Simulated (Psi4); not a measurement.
HNa, charge +1, doublet, at a GFN2-xTB geometry (such geometries of metal compounds can be far from the true shape) (a state made from the parent by changing its charge; the spin is typed, not shown lowest); REVPBE/def2-SVP run with Psi4 1.11.

Here is a job for Psi4.
```
memory 2 GB

molecule {
1 2
Na   -0.00000000   -0.00000000   -0.20220570
H     0.00000000    0.00000000    2.22426270
}

set {
  basis def2-svp
  reference uks
  scf_type pk
  puream true
  d_convergence 1e-8
  dft_radial_points 99
  dft_spherical_points 590
}

energy('revpbe')
print_variables()
```

Write the output that Psi4 gives for this input, abridged.


```
   => Loading Basis Set <=

    Name: DEF2-SVP
    Role: ORBITAL
    Keyword: BASIS

         ---------------------------------------------------------
                                   SCF
               by Justin Turney, Rob Parrish, Andy Simmonett
                          and Daniel G. A. Smith
                              UKS Reference
         ---------------------------------------------------------

  ==> Geometry <==

    Molecular point group: c2v
    Full point group: C_inf_v

    Geometry (in Angstrom), charge = 1, multiplicity = 2:

       Center              X                  Y                   Z               Mass
    ------------   -----------------  -----------------  -----------------  -----------------
         NA           0.000000000000     0.000000000000    -0.101904197621    22.989769282000
         H            0.000000000000     0.000000000000     2.324564202379     1.007825032230

  Running in c2v symmetry.

  Rotational constants: A = ************  B =      2.96548  C =      2.96548 [cm^-1]
  Rotational constants: A = ************  B =  88902.88875  C =  88902.88875 [MHz]
  Nuclear repulsion =    2.398938851777340

  Charge       = 1
  Multiplicity = 2
  Electrons    = 11
  Nalpha       = 6
  Nbeta        = 5

  ==> Algorithm <==

  SCF Algorithm Type is PK.
  DIIS enabled.
  MOM disabled.
  Fractional occupation disabled.
  Guess Type is SAD.
  Energy threshold   = 1.00e-06
  Density threshold  = 1.00e-08
  Integral threshold = 1.00e-12

  ==> Primary Basis <==

  Basis Set: DEF2-SVP
    Blend: DEF2-SVP
    Number of shells: 10
    Number of basis functions: 20
    Number of Cartesian functions: 21
    Spherical Harmonics?: true
    Max angular momentum: 2

  ==> DFT Potential <==

   => LibXC <=

    Version 7.1.2
    S. Lehtola, C. Steigemann, M. J. T. Oliveira, and M. A. L. Marques,  SoftwareX 7, 1–5 (2018) (10.1016/j.softx.2017.11.002)

   => Composite Functional: REVPBE <=

    revPBE GGA Exchange-Correlation Functional

    Y. Zhang and W. Yang, Phys. Rev. Lett. 80, 890, 1998

    Deriv               =              1
    GGA                 =           TRUE
    Meta                =          FALSE

    Exchange Hybrid     =          FALSE
    MP2 Hybrid          =          FALSE

   => Exchange Functionals <=

    1.0000   XC_GGA_X_PBE_R

   => Correlation Functionals <=

    1.0000     XC_GGA_C_PBE

   => LibXC Density Thresholds  <==

    XC_GGA_C_PBE:  1.00E-12
    XC_GGA_X_PBE_R:  1.00E-15

   => Molecular Quadrature <=

    Radial Scheme          =       TREUTLER
    Pruning Scheme         =           NONE
    Nuclear Scheme         =       TREUTLER

    Blocking Scheme        =         OCTREE
    BS radius alpha        =              1
    Pruning alpha          =              1
    Radial Points          =             99
    Spherical Points       =            590
    Total Points           =         110444
    Total Blocks           =            913
    Max Points             =            256
    Max Functions          =             20
    Weights Tolerance      =       1.00E-15

  ==> Integral Setup <==

  Using in-core PK algorithm.
   Calculation information:
      Number of atoms:                   2
      Number of AO shells:              10
      Number of primitives:             22
      Number of atomic orbitals:        21
      Number of basis functions:        20

      Integral cutoff                 1.00e-12
      Number of threads:                 1

  Performing in-core PK
  Using 44310 doubles for integral storage.
  We computed 1539 shell quartets total.
  Whereas there are 1540 unique shell quartets.

  ==> DiskJK: Disk-Based J/K Matrices <==

    J tasked:                  Yes
    K tasked:                   No
    wK tasked:                  No
    Schwarz Cutoff:          1E-12

  Minimum eigenvalue in the overlap matrix is 6.2495456696E-02.
  Reciprocal condition number of the overlap matrix is 2.3417598412E-02.
    Using symmetric orthogonalization.

  ==> Pre-Iterations <==

  SCF Guess: Superposition of Atomic Densities via on-the-fly atomic UHF (no occupation information).

   -------------------------
    Irrep   Nso     Nmo
   -------------------------
     A1        11      11
     A2         1       1
     B1         4       4
     B2         4       4
   -------------------------
    Total      20      20
   -------------------------

  ==> Iterations <==

                        Total Energy        Delta E     RMS |[F,P]|

   @UKS iter SAD:  -162.58249419236469   -1.62582e+02   0.00000e+00
   @UKS iter   1:  -162.48608556945123    9.64086e-02   3.36707e-03 DIIS/ADIIS
   @UKS iter   2:  -162.48842664967523   -2.34108e-03   4.31058e-04 DIIS/ADIIS
   @UKS iter   3:  -162.48847695066343   -5.03010e-05   3.40791e-05 DIIS
   @UKS iter   4:  -162.48847721536137   -2.64698e-07   2.61990e-06 DIIS
   @UKS iter   5:  -162.48847721608001   -7.18643e-10   3.74463e-07 DIIS
   @UKS iter   6:  -162.48847721609189   -1.18803e-11   8.54930e-09 DIIS
  Energy and wave function converged.

  ==> Post-Iterations <==

   Electrons on quadrature grid:
      Nalpha   =    5.9999999786 ; deviation = -2.135e-08
      Nbeta    =    5.0000000003 ; deviation = 3.374e-10
      Ntotal   =   10.9999999790 ; deviation = -2.101e-08

   @Spin Contamination Metric:   1.470157160E-06
   @S^2 Expected:                7.500000000E-01
   @S^2 Observed:                7.500014702E-01
   @S   Expected:                5.000000000E-01
   @S   Observed:                5.000000000E-01

    Orbital Energies [Eh]
    ---------------------

    Alpha Occupied:

       1A1   -38.226239     2A1    -2.352893     3A1    -1.325498
       1B2    -1.325408     1B1    -1.325408     4A1    -0.500109

    Alpha Virtual:

       5A1    -0.256410     2B2    -0.162603     2B1    -0.162603
       6A1    -0.128037     7A1    -0.089730     3B2     0.036926
       3B1     0.036926     8A1     0.053187     1A2     0.053189
       9A1     0.098649    10A1     0.284598     4B1     1.096841
       4B2     1.096841    11A1     1.221280

    Beta Occupied:

       1A1   -38.226117     2A1    -2.352608     1B2    -1.325211
       1B1    -1.325211     3A1    -1.325066

    Beta Virtual:

       4A1    -0.262274     5A1    -0.145804     2B1    -0.141524
       2B2    -0.141524     6A1    -0.074006     7A1     0.023806
       3B1     0.063528     3B2     0.063528     8A1     0.066476
       1A2     0.066476     9A1     0.218002    10A1     0.925540
       4B2     1.869337     4B1     1.869337    11A1     2.219557

    Final Occupation by Irrep:
             A1    A2    B1    B2
    DOCC [     3,    0,    1,    1 ]
    SOCC [     1,    0,    0,    0 ]
    NA   [     4,    0,    1,    1 ]
    NB   [     3,    0,    1,    1 ]

  @UKS Final Energy:  -162.48847721609189

   => Energetics <=

    Nuclear Repulsion Energy =              2.3989388517773405
    One-Electron Energy =                -229.7412058655246767
    Two-Electron Energy =                  79.3998692234793566
    DFT Exchange-Correlation Energy =     -14.5460794258239101
    Empirical Dispersion Energy =           0.0000000000000000
    VV10 Nonlocal Energy =                  0.0000000000000000
    Total Energy =                       -162.4884772160918942

  UHF NO Occupations:
  HONO-2 :    1 B2 2.0000000
  HONO-1 :    3 A1 1.9999994
  HONO-0 :    4 A1 1.0000000
  LUNO+0 :    5 A1 0.0000006
  LUNO+1 :    2 B1 0.0000000
  LUNO+2 :    2 B2 0.0000000
  LUNO+3 :    6 A1 0.0000000

Computation Completed

Properties will be evaluated at   0.000000,   0.000000,   0.000000 [a0]

Properties computed using the SCF density matrix

 Multipole Moments:

 ------------------------------------------------------------------------------------
     Multipole            Electronic (a.u.)      Nuclear  (a.u.)        Total (a.u.)
 ------------------------------------------------------------------------------------

 L = 1.  Multiply by 2.5417464519 to convert [e a0] to [Debye]
 Dipole X            :          0.0000000            0.0000000            0.0000000
 Dipole Y            :          0.0000000            0.0000000            0.0000000
 Dipole Z            :         -2.2949949            2.2745084           -0.0204865
 Magnitude           :                                                    0.0204865

 ------------------------------------------------------------------------------------

  Variable Map:
  ----------------------------------------------------------------------------
  "CURRENT ENERGY"              =>    -162.488477216092
  "CURRENT REFERENCE ENERGY"    =>    -162.488477216092
  "DD SOLVATION ENERGY"         =>       0.000000000000
  "DFT FUNCTIONAL TOTAL ENERGY" =>    -162.488477216092
  "DFT TOTAL ENERGY"            =>    -162.488477216092
  "DFT VV10 ENERGY"             =>       0.000000000000
  "DFT XC ENERGY"               =>     -14.546079425824
  "GRID ELECTRONS ALPHA"        =>       5.999999978649
  "GRID ELECTRONS BETA"         =>       5.000000000337
  "GRID ELECTRONS TOTAL"        =>      10.999999978986
  "NUCLEAR REPULSION ENERGY"    =>       2.398938851777
  "ONE-ELECTRON ENERGY"         =>    -229.741205865525
  "PCM POLARIZATION ENERGY"     =>       0.000000000000
  "PE ENERGY"                   =>       0.000000000000
  "SCF ITERATION ENERGY"        =>    -162.488477216092
  "SCF ITERATIONS"              =>       6.000000000000
  "SCF TOTAL ENERGY"            =>    -162.488477216092
  "TWO-ELECTRON ENERGY"         =>      79.399869223479
  "XC GRID RADIAL POINTS"       =>      99.000000000000
  "XC GRID SPHERICAL POINTS"    =>     590.000000000000
  "XC GRID TOTAL POINTS"        =>  110444.000000000000

  Array Variable Map:
  ----------------------------------------------------------------------------
  "CURRENT DIPOLE"              =>       0.000000000000 ... -0.020486461706 1 by 3
  "SCF DIPOLE"                  =>       0.000000000000 ... -0.020486461706 1 by 3
  "SCF TOTAL ENERGIES"          =>    -162.582494192365 ... -162.488477216092 1 by 7
```
